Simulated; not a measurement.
## Debugging a many-body input for SnH2C (chair-type functionalised monolayer)

What is wrong with this input for SnH2C (chair-type functionalised monolayer)?

Method: G0W0 on PBE, plane waves, PAW; PAW set soft_1.

## Step 1: Set-up

The cell holds 4 atoms: 1 C, 1 Sn and 2 H. Its edges and angles: a = 3.605 Å, b = 3.605 Å, c = 30.200 Å, α = 90.0°, β = 90.0°, γ = 120.0°. Vacuum lies along c.

The structure was relaxed with PBE. The runs that relaxed it are not among those shown. The Coulomb interaction is cut off across the vacuum.

## Step 2: First try

input.yaml

```yaml
crystal:
  lattice:
    - [3.6052135561, 0.0, 0.0]
    - [-1.8026067781, 3.1222065257, 0.0]
    - [0.0, 0.0, 30.2]
  atoms:
    - { symbol: C, position: [0.3333333333, 0.6666666667, 0.5214790811] }
    - { symbol: Sn, position: [0.6666666667, 0.3333333333, 0.4994250545] }
    - { symbol: H, position: [0.3333333333, 0.6666666667, 0.5579564169] }
    - { symbol: H, position: [0.6666666667, 0.3333333333, 0.4420435831] }
  periodic: [true, true, false]
kpoints:
  mp_grid: { grid: [1, 1, 1] }
hamiltonian:
  xc: pbe
  pseudopotentials: { kind: paw, paw: { folder: soft_1 } }
scf:
  occupations: { method: fixed }
gw:
  n_empty_bands: 358
  ecut_chi: 60
  qp_bands: [v2, c2]
  qp_kpoints: band_edges
  screening: { model: contour_deformation }
```

On the command line:

```sh
$ dft run input.yaml --threads 4 --pin off --max-ram 17510MiB --backend cpu --events-out ev --progress --plain --runs-dir out
```

Numbers of over 12 decimals in the logs are rounded to 6 here.

Log:

```text
Engine: dft, aarch64-unknown-linux-gnu
Pseudopotentials: kind: paw
Pseudopotential: C, paw, valence charge 4, recommended cutoff 420 eV (normal), soft_1/C.paw
Pseudopotential: Sn, paw, valence charge 14, recommended cutoff 420 eV (normal), soft_1/Sn.paw
Pseudopotential: H, paw, valence charge 1, recommended cutoff 420 eV (normal), soft_1/H.paw
Functional definition: PBE
  parameter kappa = 0.804
  parameter beta = 0.066725
  exchange = pbe_x(kappa = kappa, mu = beta*pi^2/3)
  correlation = pbe_c(beta = beta)
Crystal: 4 atoms, lattice volume = 339.938 Å³
Basis set: ecut = 420 eV, 6557 PW (Γ)
Bands: 14, of which v1, the nominal top of the filled ones, is band 10 counted from 1 (9 counted from 0)
Symmetry: 6 space group operations
Space group: P3m1 (ITA 156), of the structure as read, at distance tolerance 7.0e-5 Å
k-points: 1
Non-local potential: C, projectors of the file, l = 0: 2, l = 1: 2, l = 2: 1
Non-local potential: Sn, projectors of the file, l = 0: 2, l = 1: 2, l = 2: 2, l = 3: 1
Non-local potential: H, projectors of the file, l = 0: 2, l = 1: 1
PAW form: soft (Blöchl's): semilocal exchange-correlation on the pseudo side does not see the compensation charge
PAW one-centre angular grid: C, 110 points (default); XC on 64 Gauss nodes
PAW one-centre angular grid: Sn, 590 points (default); XC on 64 Gauss nodes
PAW one-centre angular grid: H, 110 points (default); XC on 64 Gauss nodes
Initial density: superposition of atomic densities (neutral atoms: chi_scale 0, normalization atom)
Initial wavefunctions: pseudopotential atomic-orbital guess
Functional: x = pbe(κ = 0.804, μ = 0.219515), c = pbe(β = 0.066725)
SCF iter   1: F=—  HF=-6303.167957 eV  |F-HF|=—  |Δ(HF+E_count)|=         —  Δρ=6.13e-2  dr2=1.94e1  ethr=3.10e-3  ⟨swp⟩=7.0  Hψ=81  notcnv=0  defer=2
preconditioner: auto → none  [insulator: Δε(μ)=3.742 eV  Ē_g=17.487 eV  n_scr=16 (ndim 8)  ℏωp=9.0 eV  f_vac=0.783  ε∞_Penn≈1.3]
SCF iter   2: F=—  HF=-6299.691420 eV  |F-HF|=—  |Δ(HF+E_count)|=    3.48e0  Δρ=4.25e-2  dr2=1.22e1  ethr=3.10e-3  ⟨swp⟩=5.0  Hψ=52  notcnv=0  defer=2
SCF iter   3: F=—  HF=-6297.884503 eV  |F-HF|=—  |Δ(HF+E_count)|=    1.81e0  Δρ=1.50e-2  dr2=1.88e0  ethr=3.10e-3  ⟨swp⟩=4.0  Hψ=46  notcnv=0  defer=2
SCF iter   4: F=—  HF=-6297.531301 eV  |F-HF|=—  |Δ(HF+E_count)|=   3.53e-1  Δρ=8.06e-3  dr2=1.78e-1  ethr=3.10e-3  ⟨swp⟩=3.0  Hψ=30  notcnv=0  defer=2
SCF iter   5: F=—  HF=-6297.527771 eV  |F-HF|=—  |Δ(HF+E_count)|=   3.53e-3  Δρ=2.42e-3  dr2=3.06e-2  ethr=8.91e-4  ⟨swp⟩=4.0  Hψ=33  notcnv=0  defer=2
SCF iter   6: F=—  HF=-6297.523625 eV  |F-HF|=—  |Δ(HF+E_count)|=   4.15e-3  Δρ=5.08e-4  dr2=1.39e-3  ethr=1.53e-4  ⟨swp⟩=3.0  Hψ=20  notcnv=0  defer=2
SCF iter   7: F=—  HF=-6297.523955 eV  |F-HF|=—  |Δ(HF+E_count)|=   3.30e-4  Δρ=2.30e-4  dr2=1.72e-4  ethr=6.93e-6  ⟨swp⟩=3.0  Hψ=37  notcnv=0  defer=2
SCF iter   8: F=—  HF=-6297.523935 eV  |F-HF|=—  |Δ(HF+E_count)|=   1.99e-5  Δρ=8.29e-5  dr2=4.25e-5  ethr=8.60e-7  ⟨swp⟩=4.0  Hψ=38  notcnv=0  defer=2
SCF iter   9: F=—  HF=-6297.523925 eV  |F-HF|=—  |Δ(HF+E_count)|=   9.86e-6  Δρ=6.13e-5  dr2=1.58e-5  ethr=2.13e-7  ⟨swp⟩=3.0  Hψ=25  notcnv=0  defer=2
SCF iter  10: F=—  HF=-6297.523921 eV  |F-HF|=—  |Δ(HF+E_count)|=   4.80e-6  Δρ=1.61e-5  dr2=1.06e-6  ethr=7.92e-8  ⟨swp⟩=3.0  Hψ=24  notcnv=0  defer=2
SCF iter  11: F=-6297.523920 eV  HF=-6297.523920 eV  |F-HF|=3.66e-8  |Δ(HF+E_count)|=   4.33e-7  Δρ=3.03e-6  dr2=4.53e-8  ethr=5.00e-10  ⟨swp⟩=7.0  Hψ=97  notcnv=0
SCF 1 converged in 11 iterations: F = -6297.523920 eV  dr2 = 4.53e-8
[...]
NSCF: frozen V_eff on 1 k-points
G₀W₀ screening: q 1/1
G₀W₀ self-energy: k 1/1
NSCF: frozen V_eff on 1 k-points
NSCF: frozen V_eff on 1 k-points
SCF converged after 11 iterations
Free energy (F): -6297.523920 eV
Harris-Foulkes:  -6297.523920 eV  (|F-HF|=3.66e-8)
Internal energy: -6297.523920 eV  (E = F + TS)
E sigma→0 (E₀):  -6297.523920 eV
Fermi energy:    -4.740318 eV
--- Per-component energies (eV) ---
  E_band       = -361.417802
  E_kinetic    = 292.335220
  E_local      = -22646.440830  (includes V_loc(G=0)·N_el)
  E_nonlocal   = 167.167444
  E_hartree    = 11160.839127
  E_xc         = -188.073212
  E_vxc        = -158.001414  (∫ρ·V_xc dr)
  E_paw        = -4474.892174  (= ΣΔE_a)
  E_vpaw       = -338.148629  (= ΣTr[D̂ρ^β])
  E_aug_tail   = -0.001623  (compensation charges beyond the density's cutoff)
  E_ewald      = 9391.542128
  E_smearing   = -0.000000  (= −TS)
  E_closure    = -0.000000  (closes the sum)
  Σ components = -6297.523920   (vs F -6297.523920, Δ=0.00e0)
--- Band table (eV) ---
  k-point 0: bands = [... 6 lower, -12.1034, -7.7940, -4.7403, -4.7403, -3.0726, -1.3084 (-1.3089°), -0.5465, -0.3089]
  ° read free of the cell's end (the report's vacuum.weakly_bound_levels)
--- G₀W₀: contour deformation, 6 samples at zero and on the imaginary axis and 1 off it, 1 q-point, 358 empty bands' worth ---
  eigenvalues of the whole cell's RPA ε∞ on this k-mesh (on a slab, of 1 + 4πα/V) = 1.1237, 18.0645, 18.0645; static W/v taken at q = 0 is 0.218248
  gw.qp_kpoints: band_edges: 1 of 1 stored k-point solved, in 1 pass; an edge of the gap read off the rows below is read off those points alone
    ik  band        ε_KS         Σx   Σc(E_QP)       V_xc       Z   E_QP_lin       E_QP  E_QP is
     0     9     -4.7403   -20.1639     5.1997   -15.8187  0.7050    -3.8991    -3.8858  root
     0    10     -4.7403   -20.1639     5.1997   -15.8187  0.7050    -3.8991    -3.8858  root
     0    11     -3.0726    -7.0667    -6.1114   -12.5817  0.7117    -3.6618    -3.6690  root
     0    12     -1.3084    -2.1620    -2.9421    -4.0516  0.8284    -2.4584    -2.3610  root
```

Elapsed: 6.8 s, on 4 threads of Arm Neoverse V1, shared host; peak memory 0.74 GiB; 23 s of CPU time.

The column dr2 measures how far the density is from self-consistency, as an energy; F and HF (Harris–Foulkes) agree once it is small.

**What went wrong?**

The run ended normally, though the input holds a fault or crude settings.

The fault: one k-point. One point can't sample the density or the screening of a small cell, and the band edges may lie elsewhere in the zone.

It printed a gap of 0.22 eV, which is an artefact of the settings.

## Step 3: A better input

G0W0 replaces the xc potential by the self-energy, built once from these orbitals. Only a window of levels is corrected, while the sums run over the empty bands that the input names. This step takes PAW set soft_1 files.

Changes to input.yaml since step 2:

```diff
@@ -12,3 +12,3 @@
 kpoints:
-  mp_grid: { grid: [1, 1, 1] }
+  mp_grid: { grid: [3, 3, 1] }
 hamiltonian:
@@ -19,4 +19,4 @@
 gw:
-  n_empty_bands: 358
-  ecut_chi: 60
+  n_empty_bands: 306
+  ecut_chi: 54.0
   qp_bands: [v2, c2]
```

Log:

```text
[...]
Crystal: 4 atoms, lattice volume = 339.938 Å³
Basis set: ecut = 420 eV, 6557 PW (Γ)
Bands: 14, of which v1, the nominal top of the filled ones, is band 10 counted from 1 (9 counted from 0)
[... 1 set-up line left out ...]
[...]
k-points: 3 of 9 (time reversal used)
[...]
SCF iter   1: F=—  HF=-6308.181863 eV  |F-HF|=—  |Δ(HF+E_count)|=         —  Δρ=4.30e-2  dr2=9.54e0  ethr=3.10e-3  ⟨swp⟩=7.3  Hψ=259  notcnv=0  defer=5
[...]
SCF iter   9: F=-6305.391227 eV  HF=-6305.391227 eV  |F-HF|=5.18e-10  |Δ(HF+E_count)|=   1.25e-7  Δρ=3.96e-6  dr2=4.31e-8  ethr=5.00e-10  ⟨swp⟩=11.7  Hψ=339  notcnv=0
SCF 1 converged in 9 iterations: F = -6305.391227 eV  dr2 = 4.31e-8
[...]
NSCF: frozen V_eff on 3 k-points
G₀W₀ screening: q 1/3
[... further progress lines ...]
[...]
SCF converged after 9 iterations
Free energy (F): -6305.391227 eV
[...]
conduction bottom: of the k-points left out ik 2 came nearest to being solved in a further pass, in band 11 (counted from 1, as in the quasiparticle table): it holds the edge there only if its correction is more favourable than any solved in that band by at least 2.541 eV; those differ by 0.103 eV
[...]
0     9     -4.7940   -18.3188     2.3621   -15.7599  0.7119    -4.9923    -4.9908  root
     0    10     -4.7940   -18.3188     2.3621   -15.7599  0.7119    -4.9923    -4.9908  root
     0    11     -2.6921    -7.7838    -3.5390   -12.0378  0.7450    -1.9531    -1.9771  root
     0    12     -1.0598    -1.9983    -1.7164    -3.9345  0.8361    -0.8377    -0.8400  root
     1     9     -7.1104   -16.5679     2.8324   -12.9388  0.7126    -7.9394    -7.9071  root
     1    10     -6.0326   -17.7204     2.6247   -14.7557  0.7071    -6.3777    -6.3726  root
     1    11     -1.4290    -6.8892    -3.7024   -11.2039  0.7450    -0.7993    -0.8167  root
     1    12      0.0543    -4.8855    -3.1941    -8.7216  0.7666     0.7155     0.6964  root
[key lines of the parts left out:]
Fermi energy:    -4.793996 eV
```

Wall time 29 s (4 threads); peak memory 2 GiB.

Numbers from this step:

| Item | Value |
| --- | --- |
| bands summed | 316 |
| plane waves in the screening matrix | 301 |
| q-points in the mesh | 9 |
| G0W0 gap on the mesh | 3.014 eV |
| k of the valence top | 0, 0, 0 |
| k of the conduction bottom | 0, 0, 0 |
| starting gap on the mesh | 2.102 eV |
| Z at the valence top | 0.7119 |
| Z at the conduction bottom | 0.7450 |
| least direct G0W0 gap on the computed points | 3.014 eV |

The gap on the mesh goes from 2.10 eV to 3.01 eV, a correction of +0.91 eV. Between the two edge states, bare exchange in place of the xc potential would open the gap by 6.81 eV, and correlation takes back 5.90 eV.

## Step 4: Results

| Item | Value |
| --- | --- |
| first try | converged after 6.8 s |
| better run | G0W0 gap on the mesh 3.01 eV (3×3×1 mesh, 306 empty bands, screening to 54 eV, PAW set soft_1 files) |

What this shows: The second run differs in: mesh, empty bands and screening cutoff (eV). Bands and cutoff are finite, so the gap is not at the basis limit. The miss can reach some tenths of an eV and take either sign; the mesh is an error of its own. Mesh or cutoff lie under what a gap needs, so these runs test behaviour and cost; their gaps are not to be quoted. The mesh in the plane is coarse for a sheet; gap and any exciton binding can still move on denser ones. The many-body steps are scalar-relativistic: spin-orbit coupling is not in them.

[Paths, hosts, dates, memory and timing lines, banners, echoed tables and standing remarks are left out of the program output.]

[Logs are printed without paths, hosts, clocks, repeated set-up lines and the standing remarks that a program may print on its own settings, such as how far it seeks lower states.]

[Runs of the session that timed out or met a known fault of the program may be left out.]

[Cells called generated may have been cut or substituted from an entry of the Crystallography Open Database or the Materials Project.]

[Hosts, paths, dates, database ids (printed as entryN), source tags and the programs' standing remarks are cut or masked in the printed files.]
